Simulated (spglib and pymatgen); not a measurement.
This cell was written in a non-standard basis with a shifted origin.

```yaml
crystal:
  lattice:
    - [7.70732, 3.03613, -12.69975]
    - [-3.15103, -8.56721, -3.96048]
    - [-4.27356, -3.25533, -2.05796]
  atoms:
    - { symbol: Ba, position: [0.20412, 0.09354, 0.95747] }
    - { symbol: Ba, position: [0.55041, 0.42542, 0.62413] }
    - { symbol: Ba, position: [0.05041, 0.92694, 0.62413] }
    - { symbol: Ba, position: [0.39670, 0.23290, 0.34263] }
    - { symbol: Ba, position: [0.70412, 0.95140, 0.90563] }
    - { symbol: Ba, position: [0.89670, 0.42688, 0.29079] }
    - { symbol: O, position: [0.54773, 0.46149, 0.06631] }
    - { symbol: O, position: [0.71962, 0.92453, 0.45941] }
    - { symbol: O, position: [0.88120, 0.93097, 0.78257] }
    - { symbol: O, position: [0.55309, 0.90367, 0.18195] }
    - { symbol: O, position: [0.05041, 0.44672, 0.62413] }
    - { symbol: O, position: [0.88100, 0.42534, 0.78977] }
    - { symbol: O, position: [0.38100, 0.26584, 0.78085] }
    - { symbol: O, position: [0.72027, 0.42220, 0.96167] }
    - { symbol: O, position: [0.22027, 0.59044, 0.96603] }
    - { symbol: O, position: [0.55041, 0.90564, 0.62413] }
    - { symbol: O, position: [0.21982, 0.59098, 0.45849] }
    - { symbol: O, position: [0.71982, 0.42256, 0.46741] }
    - { symbol: O, position: [0.05309, 0.44333, 0.07703] }
    - { symbol: O, position: [0.21962, 0.08941, 0.46569] }
    - { symbol: O, position: [0.04773, 0.89623, 0.17123] }
    - { symbol: O, position: [0.88055, 0.93234, 0.28223] }
    - { symbol: O, position: [0.38120, 0.75981, 0.78885] }
    - { symbol: O, position: [0.38055, 0.75974, 0.28659] }
    - { symbol: Ti, position: [0.64654, 0.68275, 0.77463] }
    - { symbol: Ti, position: [0.30041, 0.65200, 0.17249] }
    - { symbol: Ti, position: [0.45428, 0.83325, 0.47363] }
    - { symbol: Ti, position: [0.14654, 0.47735, 0.85815] }
    - { symbol: Ti, position: [0.95428, 0.71137, 0.39011] }
    - { symbol: Ti, position: [0.80041, 0.20036, 0.07577] }
```

### Question
Determine the space group and list the independent atoms.

### Answer
Orthorhombic, point group 222, Pearson symbol oS60; the primitive cell holds 30 atoms. Sites, in one of the equivalent choices of origin:

Space group C222₁ (No. 20); a = 5.777 Å, b = 9.950 Å, c = 14.019 Å, α = 90.00°, β = 90.00°, γ = 90.00°

```csv
atom,site,symmetry,x,y,z
Ba,8c,1,0.4870,0.1660,0.0963
Ba,4b,.2.,0.0000,0.0008,0.7500
Ti,8c,1,0.0209,0.3318,0.3461
Ti,4a,2..,0.9758,0.0000,0.0000
O,8c,1,0.0011,0.1648,0.4199
O,8c,1,0.2522,0.4180,0.0806
O,8c,1,0.2238,0.2564,0.2527
O,8c,1,0.2516,0.4160,0.4192
O,4b,.2.,0.0000,0.4795,0.2500
```

Coordinates from mp-558125 of the Materials Project (computed, not measured). By spglib and pymatgen, symprec 0.01 Å.
